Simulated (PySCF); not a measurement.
Gas-phase reaction: 2 CCl₃ + Cl₂ → 2 CCl₄

Method: PySCF energies plus ideal-gas RRHO corrections (1 bar). The comparison is the NASA 1993 polynomial table, which mixes measured and estimated data. † marks an energy on the PBE0/def2-TZVP geometry and frequencies. Open shells (unrestricted): CCl₃ (multiplicity 2); the rest are closed-shell singlets. The table's entry may be an old estimate for CCl₃ (not checked at source).

ωB97X-V/def2-TZVP† gives ΔH°(298 K) = -319.8 kJ.

What does HF/def2-TZVP† give, and where does the table lie?

HF/def2-TZVP†: -190.8 kJ. Table: -350.6 kJ.
